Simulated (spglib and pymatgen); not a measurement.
Pr₃MgNi₁₄ structure problem

An unreduced description of a crystal follows.

```
CELL_PARAMETERS angstrom
      0.00000     5.75679    12.06267
      2.49277    -1.43920    24.12534
      2.49277     1.43920    12.06267
ATOMIC_POSITIONS crystal
  Mg 0.12283 0.64769 0.83049
  Ni 0.25393 0.90989 0.56829
  Ni 0.47516 0.35235 0.12582
  Ni 0.47645 0.35492 0.62230
  Ni 0.69800 0.79802 0.68015
  Ni 0.36396 0.12995 0.34822
  Ni 0.47645 0.85397 0.62420
  Ni 0.58680 0.57562 0.40265
  Ni 0.97550 0.85397 0.12515
  Ni 0.86710 0.63352 0.34195
  Ni 0.36440 0.13082 0.85005
  Ni 0.08690 0.07572 0.90235
  Ni 0.36440 0.63352 0.84465
  Ni 0.58706 0.57615 0.90202
  Ni 0.58680 0.07572 0.40245
  Pr 0.03223 0.46649 0.01169
  Pr 0.92430 0.25062 0.22755
  Pr 0.82560 0.05322 0.42495
```

Problem. Reduce this cell to its standard setting and name the space group.

Solution. Trigonal, point group 3m, Pearson symbol hR18; the primitive cell holds 18 atoms. Sites, in one of the equivalent choices of origin:

Space group R3m, hexagonal axes (No. 160); a = b = 4.986 Å, c = 36.188 Å, α = β = 90.00°, γ = 120.00°

```csv
atom,site,symmetry,x,y,z
Pr,3a,3m,0.0000,0.0000,0.0517
Pr,3a,3m,0.0000,0.0000,0.9438
Pr,3a,3m,0.0000,0.0000,0.1504
Mg,3a,3m,0.0000,0.0000,0.8532
Ni,9b,.m,0.5009,0.0018,0.1107
Ni,9b,.m,0.5000,0.5000,0.8892
Ni,3a,3m,0.0000,0.0000,0.3889
Ni,3a,3m,0.0000,0.0000,0.6120
Ni,3a,3m,0.0000,0.0000,0.2780
Ni,3a,3m,0.0000,0.0000,0.7221
Ni,3a,3m,0.0000,0.0000,0.5008
Ni,9b,.m,0.1663,0.3327,0.3332
```

Coordinates from mp-1219896 of the Materials Project (computed, not measured). Analysis: spglib and pymatgen, 0.01 Å.
